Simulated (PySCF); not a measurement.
Gas-phase reaction: 2 NF3 + O ⇌ N2O + 3 F2

Method: PySCF energies plus ideal-gas RRHO corrections (1 bar). 'Table' is the NASA 1993 thermochemical table (part measured, part estimated). After a fit of one offset per element over all species, the range-separated, M06-2X, PBE0/def2-QZVP and CCSD(T)/def2-TZVPP enthalpies, where run, lie to one side of the table for NF3 (-20 kJ/mol): a fault of the table's entry, another state or a shared error of the levels is possible; this was not checked at source. † marks an energy on the PBE0/def2-TZVP geometry and frequencies. CCSD(T) freezes the core. Open shells (unrestricted): O (multiplicity 3, electronic degeneracy 9); the rest are closed-shell singlets. Spin-orbit splitting is ignored; it lowers the true energy and changes the entropy of O. B3LYP is the form with VWN-RPA correlation. CCSD(T) isn't extrapolated to the basis-set limit; its ΔH°(298 K) is 88.6 kJ in def2-SVP and 112.6 kJ in def2-TZVPP. The harmonic model lacks anharmonicity and excited electronic states, which grow with temperature; levels with a mode under 35 cm⁻¹ are left out.

log10 K (1 bar standard state):

| T (K) | table | B3LYP/def2-TZVP† | BLYP/def2-TZVP† | CCSD(T)/def2-SVP† |
|---|---|---|---|---|
| 500 | -2.4 | -4.2 | 1.9 | -1.8 |
| 800 | 1.3 | 0.1 | 3.9 | 1.6 |
| 1400 | 3.7 | 3.0 | 5.2 | 3.9 |
| 1800 | 4.4 | 3.8 | 5.5 | 4.5 |
| 2000 | 4.6 | 4.0 | 5.6 | 4.7 |
Ten kJ in ΔG° is worth 1.04 decades in K at 500 K and 0.26 at 2000 K.
